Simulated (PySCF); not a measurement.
3-hydroxypropanenitrile (C3H5NO), SMILES N#CCCO.

Geometry: PBE0-D3(BJ)/def2-SVP. The values are those of a single conformer.

Computed with PySCF 2.14.0 with TDDFT-PBE/def2-SVPD.

Vertical excitations. 

```
state  energy (eV)  λ (nm)      f                                                                   main pairs
-----  -----------  ------  -----  ---------------------------------------------------------------------------
S1            6.38     194  0.003                                                               HOMO→LUMO 99 %
S2            6.74     184  0.010                                           HOMO→LUMO+1 73 %, HOMO→LUMO+2 26 %
S3            6.87     181  0.032                                           HOMO→LUMO+2 73 %, HOMO→LUMO+1 24 %
S4            7.38     168  0.003                                                             HOMO−1→LUMO 91 %
S5            7.42     167  0.014                                                             HOMO→LUMO+3 94 %
S6            7.55     164  0.011                                                             HOMO−2→LUMO 90 %
S7            7.73     160  0.002                                                           HOMO−1→LUMO+1 85 %
S8            7.75     160  0.010                                                             HOMO−3→LUMO 80 %
S9            7.79     159  0.030                                                             HOMO→LUMO+4 85 %
S10           7.99     155  0.006                      HOMO−4→LUMO 53 %, HOMO−2→LUMO+1 24 %, HOMO−2→LUMO+2 9 %
T1            6.14     202      0                                                               HOMO→LUMO 86 %
T2            6.31     197      0     HOMO→LUMO+1 49 %, HOMO−2→LUMO+1 14 %, HOMO→LUMO 11 %, HOMO−1→LUMO+2 10 %
T3            6.61     188      0     HOMO→LUMO+1 35 %, HOMO−1→LUMO+2 25 %, HOMO→LUMO+2 21 %, HOMO−1→LUMO 11 %
T4            6.66     186      0  HOMO→LUMO+2 57 %, HOMO−1→LUMO+1 12 %, HOMO−1→LUMO+2 10 %, HOMO−2→LUMO+1 9 %
```
Triplets are in the Tamm–Dancoff approximation, which puts them higher than full response would, so one can lie above its singlet here.
